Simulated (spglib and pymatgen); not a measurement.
## Ho₅Ge₃C in P6₃/mcm

Space group P6₃/mcm (No. 193); a = 8.410 Å, b = 8.410 Å, c = 6.433 Å, α = 90.00°, β = 90.00°, γ = 120.00°

| atom | site | symmetry | x | y | z |
|---|---|---|---|---|---|
| Ho | 4d | 3.2 | 0.3333 | 0.6667 | 0.0000 |
| Ho | 6g | m2m | 0.2201 | 0.2201 | 0.2500 |
| Ge | 6g | m2m | 0.5907 | 0.5907 | 0.2500 |
| C | 2b | -3.m | 0.0000 | 0.0000 | 0.0000 |

### Question
List all atoms of the conventional cell.

### Answer
18 atoms, in fractional coordinates:

```csv
atom,x,y,z
Ho,0.3333,0.6667,0.0000
Ho,0.3333,0.6667,0.5000
Ho,0.6667,0.3333,0.0000
Ho,0.6667,0.3333,0.5000
Ho,0.0000,0.2201,0.7500
Ho,0.0000,0.7799,0.2500
Ho,0.2201,0.0000,0.7500
Ho,0.2201,0.2201,0.2500
Ho,0.7799,0.0000,0.2500
Ho,0.7799,0.7799,0.7500
Ge,0.0000,0.4093,0.2500
Ge,0.0000,0.5907,0.7500
Ge,0.4093,0.0000,0.2500
Ge,0.4093,0.4093,0.7500
Ge,0.5907,0.0000,0.7500
Ge,0.5907,0.5907,0.2500
C,0.0000,0.0000,0.0000
C,0.0000,0.0000,0.5000
```

The structure is the DFT-relaxed one (GGA, GGA+U or r2SCAN) of Materials Project entry mp-1105990. By spglib and pymatgen, symprec 0.01 Å.
